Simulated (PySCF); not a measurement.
The scaffold SiH2Cl-X carries different groups X. Gas-phase values, no solvent. One relaxed conformer stands for each flexible species; it need not be the lowest. Strings in code marks are SMILES.

Method: PBE-D3(BJ)/def2-TZVP // PBE0-D4/def2-TZVP (PySCF). Excitations are Tamm–Dancoff values on a coarser integration grid. The basis has no diffuse functions, so Rydberg states are missing or too high.

```tsv
species	LUMO (eV)	S1 excitation (TDA) (eV)	S1 oscillator strength
X = methyl	?	7.09	0.008
X = isopropyl (`CC(C)[SiH2]Cl` (C–C–Si–Cl torsion 177°))	?	6.54	?
X = chloro (`Cl[SiH2]Cl`)	-0.89	6.94	0.007
X = hydroxy	-0.70	6.84	0.000
X = cyano	-2.33	6.04	?
X = formyl (`[SiH2](Cl)C=O` (O–C–Si–Cl torsion 180°))	?	?	0.002
X = acetyl (`CC(=O)[SiH2]Cl` (O–C–Si–Cl torsion 180°))	?	3.46	0.002
X = carboxy (`O=C(O)[SiH2]Cl` (Si–C–O–H torsion -180°, O–C–Si–Cl torsion 179°))	-2.07	4.88	0.005
X = boryl (`B[SiH2]Cl`)	-3.70	3.72	0.024
X = selanyl (`[SiH2]([SeH])Cl` (Cl–Si–Se–H torsion 72°))	?	5.27	?
X = propynyl (`C(#C[SiH2]Cl)C`)	-1.40	5.43	0.000
X = AlH2 (`[AlH2][SiH2]Cl`)	-3.09	3.64	0.016
```

Question: What belongs in the gaps?

Answer: 
- X = methyl, LUMO (eV): -0.43
- X = isopropyl (`CC(C)[SiH2]Cl` (C–C–Si–Cl torsion 177°)), LUMO (eV): -0.48
- X = isopropyl (`CC(C)[SiH2]Cl` (C–C–Si–Cl torsion 177°)), S1 oscillator strength: 0.006
- X = cyano, S1 oscillator strength: 0.001
- X = formyl (`[SiH2](Cl)C=O` (O–C–Si–Cl torsion 180°)), LUMO (eV): -3.17
- X = formyl (`[SiH2](Cl)C=O` (O–C–Si–Cl torsion 180°)), S1 excitation (TDA) (eV): 3.12
- X = acetyl (`CC(=O)[SiH2]Cl` (O–C–Si–Cl torsion 180°)), LUMO (eV): -2.62
- X = selanyl (`[SiH2]([SeH])Cl` (Cl–Si–Se–H torsion 72°)), LUMO (eV): -1.21
- X = selanyl (`[SiH2]([SeH])Cl` (Cl–Si–Se–H torsion 72°)), S1 oscillator strength: 0.005
